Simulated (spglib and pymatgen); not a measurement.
# Pr5As2ClO10 in C2/m

Space group C2/m (No. 12); a = 12.6354 Å, b = 5.7830 Å, c = 9.2168 Å, α = γ = 90.00°, β = 116.53°

```tsv
atom	site	symmetry	x	y	z
Pr	2a	2/m	0.0000	0.0000	0.0000
Pr	4i	m	0.2478	0.5000	0.1292
Pr	4i	m	0.4998	0.0000	0.2920
As	4i	m	0.2154	0.0000	0.3906
Cl	2c	2/m	0.5000	0.5000	0.5000
O	8j	1	0.3795	0.2463	0.0838
O	4i	m	0.3590	0.0000	0.3967
O	8j	1	0.1416	0.2346	0.2465
```

**Question.** Expand the sites to the full conventional cell.

**Answer.** 36 atoms, in fractional coordinates:

```tsv
atom	x	y	z
Pr	0.0000	0.0000	0.0000
Pr	0.5000	0.5000	0.0000
Pr	0.2478	0.5000	0.1292
Pr	0.2522	0.0000	0.8708
Pr	0.7478	0.0000	0.1292
Pr	0.7522	0.5000	0.8708
Pr	0.0002	0.5000	0.7080
Pr	0.4998	0.0000	0.2920
Pr	0.5002	0.0000	0.7080
Pr	0.9998	0.5000	0.2920
As	0.2154	0.0000	0.3906
As	0.2846	0.5000	0.6094
As	0.7154	0.5000	0.3906
As	0.7846	0.0000	0.6094
Cl	0.0000	0.0000	0.5000
Cl	0.5000	0.5000	0.5000
O	0.1205	0.2537	0.9162
O	0.1205	0.7463	0.9162
O	0.3795	0.2463	0.0838
O	0.3795	0.7537	0.0838
O	0.6205	0.2463	0.9162
O	0.6205	0.7537	0.9162
O	0.8795	0.2537	0.0838
O	0.8795	0.7463	0.0838
O	0.1410	0.5000	0.6033
O	0.3590	0.0000	0.3967
O	0.6410	0.0000	0.6033
O	0.8590	0.5000	0.3967
O	0.1416	0.2346	0.2465
O	0.1416	0.7654	0.2465
O	0.3584	0.2654	0.7535
O	0.3584	0.7346	0.7535
O	0.6416	0.2654	0.2465
O	0.6416	0.7346	0.2465
O	0.8584	0.2346	0.7535
O	0.8584	0.7654	0.7535
```

The structure is the DFT-relaxed one (GGA, GGA+U or r2SCAN) of Materials Project entry mp-1105528. Analysis: spglib and pymatgen, 0.01 Å.
